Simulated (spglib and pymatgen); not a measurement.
Space group Fm-3m (No. 225); a = b = c = 12.3110 Å, α = β = γ = 90.00°

| atom | site | symmetry | x | y | z |
|---|---|---|---|---|---|
| Ho | 24e | 4m.m | 0.0000 | 0.0000 | 0.2905 |
| Al | 4a | m-3m | 0.0000 | 0.0000 | 0.0000 |
| Al | 24d | m.mm | 0.0000 | 0.2500 | 0.2500 |
| Cu | 32f | .3m | 0.1206 | 0.1206 | 0.1206 |
| Cu | 32f | .3m | 0.3272 | 0.3272 | 0.3272 |

Q: Do the factor-group analysis of the Γ-point phonons.

A: Point group m-3m, 29 atoms in the primitive cell, 87 modes. Γ = 3A1g + 3Eg + 3T1g + 5T2g + 3A2u + 3Eu + 10T1u + 5T2u. Acoustic: T1u. IR active: 9T1u. Raman active: 3A1g + 3Eg + 5T2g. Silent: 3T1g + 3A2u + 3Eu + 5T2u. (Labels as in phonopy's character tables, standard setting.)

Q: State what symmetry allows for the dielectric, piezoelectric and elastic tensors.

A: 
```
Property                                                                                Value
------------------------  -------------------------------------------------------------------
Point group                                                                              m-3m
Centre of inversion                                                                       yes
Chiral (Sohncke) group                                                                     no
Spontaneous polarisation                                                            forbidden
Dielectric tensor                                       1 independent; non-zero ε11, ε22, ε33
Piezoelectric tensor                                                                 all zero
Elastic tensor            3 independent; non-zero C11, C12, C13, C22, C23, C33, C44, C55, C66
```

(Cartesian frame: a along x, b in the xy plane; Voigt indices.)

The structure is the DFT-relaxed one (GGA, GGA+U or r2SCAN) of Materials Project entry mp-1193845. (spglib and pymatgen; tolerance 0.01 Å.)
